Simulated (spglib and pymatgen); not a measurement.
```yaml
crystal:
  lattice:
    - [0.00000, 5.78216, 5.78216]
    - [5.78216, 0.00000, 5.78216]
    - [5.78216, 5.78216, 0.00000]
  atoms:
    - { symbol: K, position: [0.50000, 0.50000, 0.50000] }
    - { symbol: Cs, position: [0.75000, 0.75000, 0.75000] }
    - { symbol: Cs, position: [0.25000, 0.25000, 0.25000] }
    - { symbol: Ce, position: [0.00000, 0.00000, 0.00000] }
    - { symbol: Cl, position: [0.76224, 0.23776, 0.23776] }
    - { symbol: Cl, position: [0.23776, 0.76224, 0.76224] }
    - { symbol: Cl, position: [0.23776, 0.76224, 0.23776] }
    - { symbol: Cl, position: [0.76224, 0.23776, 0.76224] }
    - { symbol: Cl, position: [0.23776, 0.23776, 0.76224] }
    - { symbol: Cl, position: [0.76224, 0.76224, 0.23776] }
```

Problem. Compute the reciprocal basis b1, b2, b3 (a_i·b_j = 2π δ_ij).

Solution. rows in 1/Å:
```
-0.5433   0.5433   0.5433
 0.5433  -0.5433   0.5433
 0.5433   0.5433  -0.5433
```

Zone volume 0.6416 Å⁻³.

Problem. How many irreducible k-points remain of a Γ-centred 4×4×4 mesh, with time reversal?

Solution. 8 of 64.

The structure is the DFT-relaxed one (GGA, GGA+U or r2SCAN) of Materials Project entry mp-1112872. Analysis: spglib and pymatgen, 0.01 Å.
